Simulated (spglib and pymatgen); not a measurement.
Space group P4/mbm (No. 127); a = b = 12.662 Å, c = 4.285 Å, α = β = γ = 90.00°

```csv
atom,site,symmetry,x,y,z
Y,2a,4/m..,0.0000,0.0000,0.0000
Y,4h,m.2m,0.1758,0.3242,0.5000
Y,4h,m.2m,0.3836,0.1164,0.5000
Si,4g,m.2m,0.0661,0.4339,0.0000
Si,8i,m..,0.2004,0.1635,0.0000
Si,8j,m..,0.0033,0.1573,0.5000
Ir,8i,m..,0.0205,0.2454,0.0000
```

Problem. Expand the sites to the full conventional cell.

Solution. 38 atoms, in fractional coordinates:

```json
[
 {"atom": "Y", "x": "0.0000", "y": "0.0000", "z": "0.0000"},
 {"atom": "Y", "x": "0.5000", "y": "0.5000", "z": "0.0000"},
 {"atom": "Y", "x": "0.1758", "y": "0.3242", "z": "0.5000"},
 {"atom": "Y", "x": "0.3242", "y": "0.8242", "z": "0.5000"},
 {"atom": "Y", "x": "0.6758", "y": "0.1758", "z": "0.5000"},
 {"atom": "Y", "x": "0.8242", "y": "0.6758", "z": "0.5000"},
 {"atom": "Y", "x": "0.1164", "y": "0.6164", "z": "0.5000"},
 {"atom": "Y", "x": "0.3836", "y": "0.1164", "z": "0.5000"},
 {"atom": "Y", "x": "0.6164", "y": "0.8836", "z": "0.5000"},
 {"atom": "Y", "x": "0.8836", "y": "0.3836", "z": "0.5000"},
 {"atom": "Si", "x": "0.0661", "y": "0.4339", "z": "0.0000"},
 {"atom": "Si", "x": "0.4339", "y": "0.9339", "z": "0.0000"},
 {"atom": "Si", "x": "0.5661", "y": "0.0661", "z": "0.0000"},
 {"atom": "Si", "x": "0.9339", "y": "0.5661", "z": "0.0000"},
 {"atom": "Si", "x": "0.1635", "y": "0.7996", "z": "0.0000"},
 {"atom": "Si", "x": "0.2004", "y": "0.1635", "z": "0.0000"},
 {"atom": "Si", "x": "0.2996", "y": "0.6635", "z": "0.0000"},
 {"atom": "Si", "x": "0.3365", "y": "0.2996", "z": "0.0000"},
 {"atom": "Si", "x": "0.6635", "y": "0.7004", "z": "0.0000"},
 {"atom": "Si", "x": "0.7004", "y": "0.3365", "z": "0.0000"},
 {"atom": "Si", "x": "0.7996", "y": "0.8365", "z": "0.0000"},
 {"atom": "Si", "x": "0.8365", "y": "0.2004", "z": "0.0000"},
 {"atom": "Si", "x": "0.0033", "y": "0.1573", "z": "0.5000"},
 {"atom": "Si", "x": "0.1573", "y": "0.9967", "z": "0.5000"},
 {"atom": "Si", "x": "0.3427", "y": "0.4967", "z": "0.5000"},
 {"atom": "Si", "x": "0.4967", "y": "0.6573", "z": "0.5000"},
 {"atom": "Si", "x": "0.5033", "y": "0.3427", "z": "0.5000"},
 {"atom": "Si", "x": "0.6573", "y": "0.5033", "z": "0.5000"},
 {"atom": "Si", "x": "0.8427", "y": "0.0033", "z": "0.5000"},
 {"atom": "Si", "x": "0.9967", "y": "0.8427", "z": "0.5000"},
 {"atom": "Ir", "x": "0.0205", "y": "0.2454", "z": "0.0000"},
 {"atom": "Ir", "x": "0.2454", "y": "0.9795", "z": "0.0000"},
 {"atom": "Ir", "x": "0.2546", "y": "0.4795", "z": "0.0000"},
 {"atom": "Ir", "x": "0.4795", "y": "0.7454", "z": "0.0000"},
 {"atom": "Ir", "x": "0.5205", "y": "0.2546", "z": "0.0000"},
 {"atom": "Ir", "x": "0.7454", "y": "0.5205", "z": "0.0000"},
 {"atom": "Ir", "x": "0.7546", "y": "0.0205", "z": "0.0000"},
 {"atom": "Ir", "x": "0.9795", "y": "0.7546", "z": "0.0000"}
]
```

Structure: Materials Project mp-1202645, relaxed with DFT. By spglib and pymatgen, symprec 0.01 Å.
